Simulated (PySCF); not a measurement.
Computed shifts of a molecule C₂H₄F₂OSi, PBE/pcSseg-1 run with PySCF, GIAO, gas phase, atoms alike by connectivity averaged where their shifts nearly agree, in ppm (number of nuclei): ¹³C: 237.2 (1), 123.9 (1). ²⁹Si: -90.9 (1). ¹⁹F: -152.6 (2). ¹H: 5.70 (1), 4.70 (3). References: ¹⁷O against H2O (σ = 334.3 ppm); ¹³C against TMS (σ = 182.0 ppm); ²⁹Si against TMS (σ = 335.4 ppm); ¹⁹F against CFCl3 (σ = 133.6 ppm); ¹H against TMS (σ = 31.49 ppm), references at their B3LYP-D3(BJ)/def2-TZVP geometries, non-relativistic. Geometry: PBE-D3(BJ)/def2-SVP. Other conformers were not sampled.

Problem. Which molecule gave these data?
(A) O=C([SiH3])C(F)F
(B) F/C=C\O[SiH2]F
(C) C=C[Si](O)(F)F
(D) O=CC(F)(F)[SiH3]

Solution. A, O=C([SiH3])C(F)F
